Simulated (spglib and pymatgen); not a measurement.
## SrPdF4: a form to analyse

Consider the following.

```xyz
12
Lattice="-2.9161 2.9161 5.3319 2.9161 -2.9161 5.3319 2.9161 2.9161 -5.3319" Properties=species:S:1:pos:R:3 pbc="T T T"
Sr     0.0000     0.0000     2.6659
Sr     0.0000     0.0000     7.9978
Pd     0.0000     2.9161     0.0000
Pd     2.9161     0.0000     0.0000
F      1.9270    -0.9891     6.7424
F      0.9891     3.9052    -1.4105
F      0.9891     1.9270     6.7424
F      1.9270     0.9891    -1.4105
F      0.9891     3.9052     1.4105
F      1.9270    -0.9891     3.9214
F      1.9270     0.9891     1.4105
F      0.9891     1.9270     3.9214
```

Q: Find the space group, the conventional cell and the occupied Wyckoff positions.

A: Tetragonal, point group 4/mmm, Pearson symbol tI24; the primitive cell holds 12 atoms. Sites, in one of the equivalent choices of origin:

Space group I4/mcm (No. 140); a = b = 5.8322 Å, c = 10.6638 Å, α = β = γ = 90.00°

| atom | site | symmetry | x | y | z |
|---|---|---|---|---|---|
| Sr | 4a | 422 | 0.0000 | 0.0000 | 0.2500 |
| Pd | 4d | m.mm | 0.0000 | 0.5000 | 0.0000 |
| F | 16l | ..m | 0.3304 | 0.1696 | 0.1323 |

Structure: Materials Project mp-12622, relaxed with DFT. By spglib and pymatgen, symprec 0.01 Å.
